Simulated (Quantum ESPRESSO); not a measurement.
Field gradients of Cs2TlGaCl6 from the PAW reconstruction of the field gradient on a scalar-relativistic PBE ground state (a modified build of Quantum ESPRESSO, JTH datasets). The input of pw.x:

```
&CONTROL
  calculation = 'scf'
  prefix = 'x'
  pseudo_dir = './pseudo'
  outdir = './out'
  tprnfor = .true.
/
&SYSTEM
  ibrav = 0
  nat = 10
  ntyp = 4
  ecutwfc = 50
  ecutrho = 200
  occupations = 'fixed'
  nbnd = 47
/
&ELECTRONS
  conv_thr = 1e-11
/
ATOMIC_SPECIES
Cs 132.905 Cs.GGA_PBE-JTH.UPF
Tl 204.380 Tl.GGA_PBE-JTH.UPF
Ga 69.723 Ga.GGA_PBE-JTH.UPF
Cl 35.450 Cl.GGA_PBE-JTH.UPF
CELL_PARAMETERS angstrom
    0.000000000000     5.482670000000     5.482670000000
    5.482670000000     0.000000000000     5.482670000000
    5.482670000000     5.482670000000     0.000000000000
ATOMIC_POSITIONS crystal
Cs     0.750000000000     0.750000000000     0.750000000000
Cs     0.250000000000     0.250000000000     0.250000000000
Tl     0.500000000000     0.500000000000     0.500000000000
Ga     0.000000000000     0.000000000000     0.000000000000
Cl     0.780480000000     0.219520000000     0.219520000000
Cl     0.219520000000     0.780480000000     0.780480000000
Cl     0.219520000000     0.780480000000     0.219520000000
Cl     0.780480000000     0.219520000000     0.780480000000
Cl     0.219520000000     0.219520000000     0.780480000000
Cl     0.780480000000     0.780480000000     0.219520000000
K_POINTS automatic
4 4 4 0 0 0
```
Geometry: a computed entry of the Materials Project; it was not checked against measured cells. It is Cs2TlGaCl6 in Fm-3m; whether this form has been observed was not checked. Stability against distortions was not tested.

Vzz is the sum of three terms, each taken along its main axis: the smooth valence density, the ions (nucleus and frozen core) with the augmentation charges of all other spheres, and the all-electron minus smooth density in the atom's own sphere. The split hangs on the datasets.  Cores are frozen. Against all-electron runs on small test molecules, this scheme's |Vzz| missed by −3 to −9 % on Cl.

```tsv
site	smooth valence density	ions and other spheres	own sphere	Vzz (a.u.)
Cl (atoms 5, 6, 7, 8, 9, 10)	-0.040	0.154	…	…
```

Fill in the missing entries.


- Cl (atoms 5, 6, 7, 8, 9, 10), own sphere: 1.385
- Cl (atoms 5, 6, 7, 8, 9, 10), Vzz (a.u.): 1.499
